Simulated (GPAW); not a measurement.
# Input and output of a self-consistent single point for a (001) slab of Ca (cut from a parent of space group no. 225; 4 atoms in the cell) (GPAW)

Computed with PBE, GPAW PAW datasets PBE (gpaw-data 1.0.1) (plane waves; GPAW).

Input as run:

```python
from ase import Atoms
from ase.units import GPa
from gpaw import GPAW

atoms = Atoms(['Ca', 'Ca', 'Ca', 'Ca'],
              cell=[[3.900818, 0.000000, 0.000000],
                    [-3.900818, 3.900818, 0.000000],
                    [0.000000, 0.000000, 22.365300]],
              scaled_positions=[[0.000000, 0.000000, 0.437660],
                                [1.000000, 0.500000, 0.312985],
                                [0.000000, 0.000000, 0.687015],
                                [1.000000, 0.500000, 0.562340]],
              pbc=True)

calc = GPAW(mode={'name': 'pw', 'ecut': 600},
            xc='PBE',
            kpts=(9, 9, 1),
            occupations={'name': 'fermi-dirac', 'width': 0.1},
            nbands=-12,
            convergence={'density': 1e-05},
            symmetry={'symmorphic': False, 'tolerance': 0.0005},
            maxiter=150,
            txt='-')

atoms.calc = calc

energy = atoms.get_potential_energy()
print('Energy (eV):', round(energy, 6))
forces = atoms.get_forces()
print('Forces (eV/Ang):')
print(forces.round(5))
stress = atoms.get_stress()
print('Stress (GPa, Voigt):', (stress / GPa).round(4))
```

Log, with long lists cut:

```
Input parameters:
  convergence: {density: 1e-05}
  kpts: [9 9 1]
  maxiter: 150
  mode: {ecut: 600,
         name: pw}
  nbands: -12
  occupations: {name: fermi-dirac,
                width: 0.1}
  symmetry: {symmorphic: False,
             tolerance: 0.0005}
  xc: PBE

species:
  Ca:
    name: Calcium
    Z: 20.0
    valence: 10
    core: 10
    charge: 0.0
    file: Ca.PBE.gz

    # Using partial waves for Ca as LCAO basis

Reference energy: -74043.476929  # eV

Spin-paired calculation

site-packages/gpaw/utilities/gpts.py:44: UserWarning: Initial realspace grid (24,32,128) inconsistent with symmetries.
site-packages/gpaw/utilities/gpts.py:71: UserWarning: Using symmetrized grid: (32,32,128).

  warnings.warn('Using symmetrized grid: ({},{},{}).\n'.format(*N_c))
Convergence criteria:
 Maximum [total energy] change in last 3 cyles: 0.0005 eV / valence electron
 Maximum integral of absolute [dens]ity change: 1e-05 electrons / valence electron
 Maximum integral of absolute [eigenst]ate change: 4e-08 eV^2 / valence electron
 Maximum number of scf [iter]ations: 150

Symmetries present (total): 8
Symmetries with fractional translations: 4
81 k-points: 9 x 9 x 1 Monkhorst-Pack grid
25 k-points in the irreducible part of the Brillouin zone
       k-points in crystal coordinates                weights
   0:     0.00000000    0.00000000    0.00000000          1/81
   1:     0.11111111   -0.22222222    0.00000000          2/81
   2:     0.11111111   -0.11111111    0.00000000          4/81
   [... 7 lines left out ...]
          ...
  24:     0.44444444    0.44444444    0.00000000          4/81

Wave functions: Plane wave expansion
  Cutoff energy: 600.000 eV
  Number of coefficients (min, max): 11281, 11408
  Pulay-stress correction: 0.000000 eV/Ang^3 (de/decut=0.000000)

Occupation numbers: Fermi-Dirac:
  width: 0.1000  # eV

Eigensolver

Densities:
  Coarse grid: 32*32*128 grid
  Fine grid: 64*64*256 grid
  Total Charge: 0.000000

Density mixing:
  Method: separate
  Backend: pulay
  Linear mixing parameter: 0.05
  old densities: 5
  Damping of long wavelength oscillations: 50

Hamiltonian:
  XC and Coulomb potentials evaluated on a 64*64*256 grid
  External potential:
    NoExternalPotential

XC parameters: PBE with 2 nearest neighbor stencil

Number of atoms: 4
Number of atomic orbitals: 20
Number of bands in calculation: 32
Number of valence electrons: 40
Bands to converge: occupied

Density initialized from atomic densities
  20 bands from LCAO basis set
  12 bands from random numbers

Atomic positions and initial magnetic moments

Positions:
   0 Ca     0.000000    0.000000    9.788397    ( 0.0000,  0.0000,  0.0000)
   1 Ca     1.950409    1.950409    7.000003    ( 0.0000,  0.0000,  0.0000)
   2 Ca     0.000000    0.000000   15.365297    ( 0.0000,  0.0000,  0.0000)
   3 Ca     1.950409    1.950409   12.576903    ( 0.0000,  0.0000,  0.0000)

Unit cell:
           periodic     x           y           z      points  spacing
  1. axis:    yes    3.900818    0.000000    0.000000    32     0.0862
  2. axis:    yes   -3.900818    3.900818    0.000000    32     0.1219
  3. axis:    yes    0.000000    0.000000   22.365300   128     0.1747

  Lengths:   3.900818   5.516590  22.365300
  Angles:   90.000000  90.000000 135.000000

Effective grid spacing dv^(1/3) = 0.1374

     iter     time        total  log10-change:
                         energy   eigst   dens
iter:   1 --:--:--    -6.249347
iter:   2 --:--:--    -7.183536   -0.55  -1.43
iter:   3 --:--:--    -7.312929   -1.05  -1.41
iter:   4 --:--:--    -7.377546   -1.40  -1.44
iter:   5 --:--:--    -7.393786   -1.84  -1.46
iter:   6 --:--:--    -7.372302   -2.14  -1.56
iter:   7 --:--:--    -7.392903   -2.54  -1.65
iter:   8 --:--:--    -7.349760   -2.12  -1.64
iter:   9 --:--:--    -7.298112   -2.71  -1.81
iter:  10 --:--:--    -7.291947   -3.38  -2.14
iter:  11 --:--:--    -7.283875c  -3.66  -2.22
iter:  12 --:--:--    -7.281229c  -3.88  -2.51
iter:  13 --:--:--    -7.280869c  -4.21  -2.80
iter:  14 --:--:--    -7.280796c  -4.79  -2.94
iter:  15 --:--:--    -7.280890c  -5.07  -2.99
iter:  16 --:--:--    -7.281013c  -5.32  -3.03
   [... 4 lines left out ...]
iter:  21 --:--:--    -7.280865c  -6.69  -3.70
iter:  22 --:--:--    -7.280844c  -6.99  -3.89
iter:  23 --:--:--    -7.280836c  -7.32  -3.97
iter:  24 --:--:--    -7.280827c  -7.16  -4.00
iter:  25 --:--:--    -7.280818c  -7.22  -4.08
iter:  26 --:--:--    -7.280819c  -7.89c -4.58
iter:  27 --:--:--    -7.280820c  -8.40c -4.65
iter:  28 --:--:--    -7.280820c  -8.50c -4.76
iter:  29 --:--:--    -7.280820c  -8.87c -5.00c

Converged after 29 iterations.

Dipole moment: (0.000000, -0.000000, 0.000000) |e|*Ang

Energy contributions relative to reference atoms: (reference = -74043.476929)

Kinetic:         -2.406278
Potential:      +10.195440
External:        +0.000000
XC:             -13.189863
Entropy (-ST):   -0.161896
Local:           -1.799172
SIC:             +0.000000
--------------------------
Free energy:     -7.361768
Extrapolated:    -7.280820

Showing only first 2 kpts
 Kpt  Band  Eigenvalues  Occupancy
  0    18     -1.80317    2.00000
  0    19     -0.71378    1.99996
  0    20      0.74426    0.04729
  0    21      0.92320    0.00806

  1    18     -1.55094    2.00000
  1    19     -0.48090    1.99961
  1    20      0.83612    0.01915
  1    21      1.03201    0.00272

Fermi level: 0.37220

No gap
No difference between direct/indirect transitions
Energy (eV): -7.28082

Forces in eV/Ang:
  0 Ca    0.00000    0.00000   -0.08296
  1 Ca    0.00000    0.00000    0.08607
  2 Ca    0.00000    0.00000   -0.08607
  3 Ca    0.00000    0.00000    0.08296

Stress tensor:
     0.002126    -0.000000     0.000000
    -0.000000     0.002126     0.000000
     0.000000     0.000000     0.001557
Stress (GPa, Voigt): [ 0.3406  0.3406  0.2494  0.      0.     -0.    ]
```

The run converged in 29 iterations. GPAW prints stress with tension positive.

The starting cell comes from a database of computed structures (which also holds hypothetical and non-ambient phases and stackings), without a prior relaxation at this level. The slab is cut from that crystal, and its faces are unrelaxed. Its lattice was rescaled in the plane by a random factor within 2.5 % of one.

Cost on one core of a shared machine: roughly 3 min.
